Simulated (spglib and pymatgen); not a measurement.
This cell was written in a non-standard basis with a shifted origin.

```xyz
20
Lattice="4.8442 0.0000 -8.7328 0.0000 7.9089 0.0000 4.8442 -7.9089 0.0000" Properties=species:S:1:pos:R:3 pbc="T T T"
Ge     4.8327     2.9123    -4.2852
Ge     7.2548    -1.1757    -6.7978
Ge     8.6946    -5.1301    -8.6516
Ge     1.4284     6.8667    -2.4314
H      5.6628    -4.7631    -3.0172
H      2.9280     3.2295    -1.0564
H      3.7625     1.8557    -3.9981
H      4.5426    -6.4325    -0.3264
H      7.8645    -5.3636    -7.3836
H      5.4424    -0.8087    -3.6994
H      4.1406     4.2146    -4.6928
H      6.5626    -2.4780    -6.3902
H      6.1846    -0.1190    -7.0849
H      8.0849    -1.4091    -8.0658
H      5.3500    -1.4929    -1.2938
H      2.1205     0.2602    -2.0237
H      5.7552     2.4616    -5.4228
H      3.3331     7.1840    -5.6602
H      2.4986     5.8101    -2.7185
H      4.9207     3.8354    -8.3645
```

Task: Reduce this cell to its standard setting and name the space group.

Result: Orthorhombic, point group 222, Pearson symbol oP20; the primitive cell holds 20 atoms. Sites, in one of the equivalent choices of origin:

Space group P2₁2₁2₁ (No. 19); a = 4.844 Å, b = 7.909 Å, c = 8.733 Å, α = β = γ = 90.00°

```
atom  site  symmetry       x       y       z
----  ----  --------  ------  ------  ------
Ge      4a         1  0.3514  0.4916  0.3561
H       4a         1  0.1305  0.6252  0.3233
H       4a         1  0.2085  0.3269  0.4028
H       4a         1  0.0228  0.0380  0.7891
H       4a         1  0.4582  0.0485  0.0136
```

The structure is the DFT-relaxed one (GGA, GGA+U or r2SCAN) of Materials Project entry mp-1181222. Worked out with spglib and pymatgen to 0.01 Å.
